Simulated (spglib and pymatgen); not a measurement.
Film: LuCd, Pm-3m (No. 221), a = b = c = 3.6410 Å, α = β = γ = 90.00°.

Substrate: Al2O3, R-3c, hexagonal axes (No. 167), a = b = 4.8050 Å, c = 13.1162 Å, α = β = 90.00°, γ = 120.00°; face (001).

### Question
How well do low-index faces of LuCd match Al2O3 (001)? Give a small common cell within about 3 % in length and 1 % in angle.

### Answer
One answer among several that fit: lattice matching after Zur and McGill, cells up to 250 Å², about 3 % in length and 1 % in angle, strain as put on the film; geometry alone, chemistry at the interface ignored.

| film face | film meshes | substrate meshes | area (Å²) | side 1 (Å) | side 2 (Å) | angle (°) | strain 1 (%) | strain 2 (%) |
|---|---|---|---|---|---|---|---|---|
| (001) | 15 | 10 | 200.0 | 8.32 | 24.03 | 90.0 | +2.2 | -1.6 |
| (110) | none | – | – | – | – | – | – | – |
| (111) | none | – | – | – | – | – | – | – |
| (211) | none | – | – | – | – | – | – | – |

Al2O3: The structure is the DFT-relaxed one (GGA, GGA+U or r2SCAN) of Materials Project entry mp-1143.

Coordinates from mp-2217 of the Materials Project (computed, not measured). By spglib and pymatgen, symprec 0.01 Å.
